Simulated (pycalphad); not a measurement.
## Effect of Zn content in Al-Sn-Zn

CALPHAD calculation (pycalphad, COST 507 light-alloy database (1999)), 1 atm. The database dates from 1999; later assessments differ in places, in temperatures and in the compounds included. Amounts are mole fractions of atoms.

| alloy | liquidus (°C) | first solid | solidus (°C) | phases at 327 °C |
|---|---|---|---|---|
| Al-0.2Sn-0.22Zn (at.%) | 658 | fcc | 228 | fcc 1.00, liquid under 0.01 |
| Al-0.2Sn-0.29Zn (at.%) | 658 | fcc | 227 | fcc 1.00, liquid under 0.01 |
| Al-0.2Sn-0.58Zn (at.%) | 657 | fcc | 225 | fcc 1.00, liquid under 0.01 |
| Al-0.2Sn-0.87Zn (at.%) | 656 | fcc | 223 | fcc 1.00, liquid under 0.01 |
| Al-0.2Sn-1.16Zn (at.%) | 655 | fcc | 221 | fcc 1.00, liquid under 0.01 |
